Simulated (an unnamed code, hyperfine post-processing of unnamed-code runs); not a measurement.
# A contact shift by hand: 7Li in LiZn2CrO4

A spin-polarised calculation (DFT, PBEsol+U, plane-wave PAW, default files (PAW set soft_2), collinear spin, scalar-relativistic; the unnamed code) with all Cr moments parallel (S = 1.5 each) puts a spin density ρ↑ − ρ↓ of 0.02119 e/Å³, counted along the moments, at one Li nucleus (6 Cr through links of 90° (8) and 180° (2)). Take g = 2, spin-only moments and Θ = 0 K (a pure Curie law); γ/2π of 7Li is 16.5483 MHz/T.

**Task.** Find the contact field, the hyperfine constant and the contact shift at 320 K and 290 K, supposing that the crystal is a paramagnet with these local moments at both.

1. A spin density ρ_s carries a moment density μB ρ_s, and the contact field is B_c = (2μ₀/3) μB ρ_s. For 1 e/Å³ that is 7.769 T, so B_c = 0.1646 T.

2. With H = A S·I summed over the ions, A = γB_c/(2πS) = 16.5483 × 0.1646 / 1.5 = 1.82 MHz.

3. In a field B0 the paramagnet reaches only a fraction of saturation, M/M_sat = g μB (S + 1) B0 / [3 k_B (T − Θ)]. At 320 K this is 3.4985e-03 per tesla, or 3.29 % at 9.4 T.

4. The shift is that fraction of B_c over B0, so B0 drops out: δ = 0.1646 × 3.4985e-03 × 10⁶ = 576 ppm at 320 K.

5. At 290 K it scales by (320 − Θ)/(290 − Θ) = 1.103, to 635 ppm.

6. The sign says that the spin at the nucleus is parallel to the Cr moments, as where half-filled orbitals delocalise onto the site. Over this level and the 2 others of the session's ladder with the same moment and an open gap (any hybrids aside), the field runs from 0.161 to 0.180 T. Spin flips in this cell gave a rough Θ of -151 K, not relied on, which would scale the first shift by 0.68. The flip reverses only 2 of the 4 nearest couplings; if all are alike and farther ones are small, Θ would be near -302 K, and at 320 K every shift would be 0.51 times the value at Θ = 0. Orbital and pseudocontact parts are not included.

Wall times in the study that this comes from, which may hold more runs than are used here (unnamed code, LiZn2CrO4, 16 atoms, cutoff 420 eV), all on 4 threads of Intel Xeon Platinum 8488C (Sapphire Rapids), shared host:

| run | level | charge | k-mesh | runs | wall time |
| --- | --- | --- | --- | --- | --- |
| relaxation of atoms and fields at the nuclei | PBEsol+U, spin-polarised | 0 | 3×5×5 | 1 | 24 s |
| SCF and fields at the nuclei | PBEsol+U, spin-polarised | 0 | 3×6×6 | 3 | 13 to 27 s each |
| SCF and fields at the nuclei | LDA+U, spin-polarised | 0 | 3×6×6 | 1 | 19 s |
| SCF and fields at the nuclei (altered settings) | PBEsol+U, spin-polarised | +1 | 3×6×6 | 1 | 17 s |

[Hosts, paths, dates, database ids (printed as entryN), source tags and the programs' standing remarks are cut or masked in the printed files.]
